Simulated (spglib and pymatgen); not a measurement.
Space group Fm-3m (No. 225); a = 11.089 Å, b = 11.089 Å, c = 11.089 Å, α = 90.00°, β = 90.00°, γ = 90.00°

```csv
atom,site,symmetry,x,y,z
K,8c,-43m,0.2500,0.2500,0.2500
Na,4b,m-3m,0.5000,0.5000,0.5000
Sc,4a,m-3m,0.0000,0.0000,0.0000
Br,24e,4m.m,0.0000,0.0000,0.2391
```

**Question.** List the spots of the zero-order Laue zone for the beam along [100].

**Answer.** one of each Friedel pair, out to 0.54 1/Å (kinematic intensities, thin crystal, no double diffraction; above 0.5 % of the strongest):

```tsv
hkl	g (1/Å)	d (Å)	I (%)
020	0.180	5.544	7.4
002	0.180	5.544	7.4
022	0.255	3.920	2.1
0 2 -2	0.255	3.920	2.1
040	0.361	2.772	100
004	0.361	2.772	100
042	0.403	2.479	3.2
0 4 -2	0.403	2.479	3.2
024	0.403	2.479	3.2
0 2 -4	0.403	2.479	3.2
044	0.510	1.960	54
0 4 -4	0.510	1.960	54
060	0.541	1.848	2.3
006	0.541	1.848	2.3
```

Structure: Materials Project mp-1111649, relaxed with DFT. Worked out with spglib and pymatgen to 0.01 Å.
